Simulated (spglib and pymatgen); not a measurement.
Space group C2/m (No. 12); a = 14.2828 Å, b = 8.0007 Å, c = 11.9442 Å, α = 90.00°, β = 125.38°, γ = 90.00°

```json
[
 {"atom": "K", "site": "4i", "symmetry": "m", "x": "0.2631", "y": "0.0000", "z": "0.0211"},
 {"atom": "K", "site": "4i", "symmetry": "m", "x": "0.2326", "y": "0.0000", "z": "0.6527"},
 {"atom": "Y", "site": "4g", "symmetry": "2", "x": "0.0000", "y": "0.2593", "z": "0.0000"},
 {"atom": "Y", "site": "4i", "symmetry": "m", "x": "0.2404", "y": "0.0000", "z": "0.3212"},
 {"atom": "Y", "site": "8j", "symmetry": "1", "x": "0.0022", "y": "0.2369", "z": "0.6820"},
 {"atom": "F", "site": "8j", "symmetry": "1", "x": "0.1176", "y": "0.2369", "z": "0.2375"},
 {"atom": "F", "site": "8j", "symmetry": "1", "x": "0.3972", "y": "0.2658", "z": "0.0830"},
 {"atom": "F", "site": "4i", "symmetry": "m", "x": "0.4955", "y": "0.0000", "z": "0.2639"},
 {"atom": "F", "site": "4i", "symmetry": "m", "x": "0.1054", "y": "0.0000", "z": "0.7517"},
 {"atom": "F", "site": "4i", "symmetry": "m", "x": "0.1059", "y": "0.5000", "z": "0.0743"},
 {"atom": "F", "site": "8j", "symmetry": "1", "x": "0.1634", "y": "0.3319", "z": "0.5007"},
 {"atom": "F", "site": "4h", "symmetry": "2", "x": "0.5000", "y": "0.3243", "z": "0.5000"},
 {"atom": "F", "site": "4i", "symmetry": "m", "x": "0.1052", "y": "0.0000", "z": "0.0873"},
 {"atom": "F", "site": "8j", "symmetry": "1", "x": "0.3257", "y": "0.1714", "z": "0.2592"},
 {"atom": "F", "site": "4i", "symmetry": "m", "x": "0.1132", "y": "0.0000", "z": "0.3820"}
]
```

Q: With the formal charges K +1, Y +3, F -1, give the electrostatic site potentials and the Ewald energy per formula unit.

A: Ewald energy -128.09 eV per KY2F7 (-12359 kJ/mol). Potentials: K (4i at 0.263, 0.000, 0.021) -12.15 V, K (4i at 0.233, 0.000, 0.653) -11.66 V, Y (4g) -27.10 V, Y (4i) -27.66 V, Y (8j) -27.96 V, F (8j at 0.118, 0.237, 0.238) 11.94 V, F (8j at 0.397, 0.266, 0.083) 10.99 V, F (4i at 0.496, 0.000, 0.264) 11.31 V, F (4i at 0.105, 0.000, 0.752) 10.52 V, F (4i at 0.106, 0.500, 0.074) 10.56 V, F (8j at 0.163, 0.332, 0.501) 10.75 V, F (4h) 10.78 V, F (4i at 0.105, 0.000, 0.087) 12.03 V, F (8j at 0.326, 0.171, 0.259) 10.71 V, F (4i at 0.113, 0.000, 0.382) 12.55 V (zero of potential: the cell average). This is the point-charge term alone, without repulsion, polarisation or covalency.

The structure is the DFT-relaxed one (GGA, GGA+U or r2SCAN) of Materials Project entry mp-1211492. Analysis: spglib and pymatgen, 0.01 Å.
